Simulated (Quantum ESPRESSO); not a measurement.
```xyz
7
Lattice="5.7562 0.0000 0.0000 0.0000 5.7562 0.0000 0.0000 0.0000 5.7562" Properties=species:S:1:pos:R:3 pbc="T T T"
Ca     2.8781     0.0000     0.0000
Ca     0.0000     2.8781     0.0000
Ca     0.0000     0.0000     2.8781
As     0.0000     0.0000     0.0000
Cl     2.8781     0.0000     2.8781
Cl     0.0000     2.8781     2.8781
Cl     2.8781     2.8781     0.0000
```
The geometry is a computed Materials Project entry, not a measured one. It is Ca3AsCl3 in Pm-3m; whether this form has been observed was not checked. Stability against distortions was not tested.

A lattice sum over point charges, one formal value an element (Ca +2, As -3, Cl -1), with no Sternheimer factor, costs far less than a self-consistent run. Taken along the main axis of each site's self-consistent tensor, it gives:

```csv
site,"V along that axis, point charges (a.u.)"
"Ca (atoms 1, 2, 3)",-0.033
"Cl (atoms 5, 6, 7)",-0.033
```

Q: How do the values of a PBE PAW density (pw.x of a modified build of Quantum ESPRESSO, JTH datasets) with the all-electron reconstruction of Petrilli and co-workers compare?

A: 
```csv
site,"Vzz, PAW (a.u.)",PAW over point charges
Ca,-0.515,15
Cl,-0.606,18
```
  Cores are frozen. Against all-electron runs on small test molecules, this scheme's |Vzz| missed by −3 to −9 % on Cl. Ca had no test against all-electron runs.
